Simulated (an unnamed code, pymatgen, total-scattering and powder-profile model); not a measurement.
**Which form of LiCu₃S₃?**

Calculated pattern (pymatgen): kinematic powder X-ray diffraction, neutral independent atoms without anomalous dispersion, Lorentz-polarisation factor of an unpolarised beam without monochromator, isotropic B of 1 Å² (Cu), 1.15 Å² (S) and 2.02 Å² (Li).

Reference patterns for Cu Kα1 X-rays, λ = 1.54056 Å (the strongest 22 lines at most, each phase's strongest in the range = 100):

A. LiCu3S3: Pm-3m, a = 4.779 Å, 7 atoms in the cell, 4.47 g/cm³.

d 4.779 Å (5.2, 100), d 3.379 Å (55, 110), d 2.759 Å (28, 111), d 2.389 Å (100, 200), d 2.137 Å (3.1, 210), d 1.951 Å (20, 211), d 1.690 Å (58, 220), d 1.593 Å (1.4, 221+300)

B. LiCu3S3: P4mm, a = 3.344 Å, c = 10.248 Å, 7 atoms in the cell, 4.26 g/cm³.

| 2θ (°) | d (Å) | I | hkl |
| --- | --- | --- | --- |
| 17.29 | 5.1242 | 6.1 | 002 |
| 26.06 | 3.4161 | 22.9 | 003 |
| 26.64 | 3.3436 | 27.6 | 100 |
| 28.05 | 3.1787 | 52.8 | 101 |
| 31.93 | 2.8002 | 49.9 | 102 |
| 34.99 | 2.5621 | 40.8 | 004 |
| 37.61 | 2.3895 | 0.1 | 103 |
| 38.03 | 2.3643 | 100.0 | 110 |
| 39.07 | 2.3038 | 4.4 | 111 |
| 42.05 | 2.1468 | 2.6 | 112 |
| 44.15 | 2.0497 | 1.6 | 005 |
| 44.51 | 2.0337 | 3.7 | 104 |
| 46.68 | 1.9441 | 16.0 | 113 |
| 52.31 | 1.7475 | 35.3 | 105 |
| 52.63 | 1.7375 | 42.6 | 114 |
| 53.61 | 1.7081 | 0.3 | 006 |
| 54.87 | 1.6718 | 28.9 | 200 |
| 55.66 | 1.6500 | 1.3 | 201 |
| 57.98 | 1.5893 | 0.9 | 202 |
| 59.65 | 1.5487 | 2.2 | 115 |

All phases are invented structures, not known compounds.

Simulated profile: kinematic lines, pseudo-Voigt shape with a Gaussian part from the instrument and a Lorentzian part 0.9λ/(D cos θ) + 4ε tan θ from the sample; no absorption or asymmetry.

The scan: Cu Kα1+Kα2 X-rays, λ = 1.5406 Å (Kα1); 10° to 75° in steps of 0.01°; instrument width H² = U tan²θ + V tan θ + W with U = 0.0284, V = -0.00429, W = 0.00301 deg²; strongest peak 10000 counts, Poisson noise, background 1 % of it at low angle. Picked peaks:

```csv
2θ (°),height
17.300,8.2
26.069,26.6
26.644,32.0
28.053,59.3
31.937,53.5
34.993,42.2
38.032,100.0
39.063,4.4
42.054,2.5
44.152,1.5
44.524,3.6
46.689,14.4
52.312,30.7
52.634,37.1
54.875,23.4
55.015,12.8
55.652,1.2
57.995,0.7
59.639,1.8
60.852,6.0
61.719,4.7
62.020,3.2
62.746,5.9
62.926,3.2
63.499,1.1
64.903,7.6
66.768,13.1
66.936,7.2
73.211,1.3
73.941,0.5
```

Some picked peaks are Kα2 partners.

Q: Which form is this?

B (LiCu3S3, P4mm): its lines 101 (d = 3.179 Å) at 28.05°, 102 (d = 2.800 Å) at 31.94°, 004 (d = 2.562 Å) at 34.99° and 110 (d = 2.364 Å) at 38.03° stand free of the others.

The sample is form B alone (crystallites of 200 nm).

Wall times in the study that this comes from, which may hold more runs than are used here (LiCu3S3), all on 4 threads of Arm Neoverse V2, shared host:

| program | run | level | atoms | k-mesh | cutoff | runs | wall time |
| --- | --- | --- | --- | --- | --- | --- | --- |
| pymatgen | X-ray powder pattern | – | – | – | – | 2 | 1.4 to 1.5 s each |
| unnamed code | cell relaxation | PBE, spin-polarised | 7 | 6×6×6 | 420 eV | 1 | 17 s |
| unnamed code | cell relaxation | PBE, spin-polarised | 7 | 8×8×3 | 420 eV | 1 | 86 s |

[Logs are printed without paths, hosts, clocks, repeated set-up lines and the standing remarks that a program may print on its own settings, such as how far it seeks lower states.]

[A formula made up here can match a known compound.]
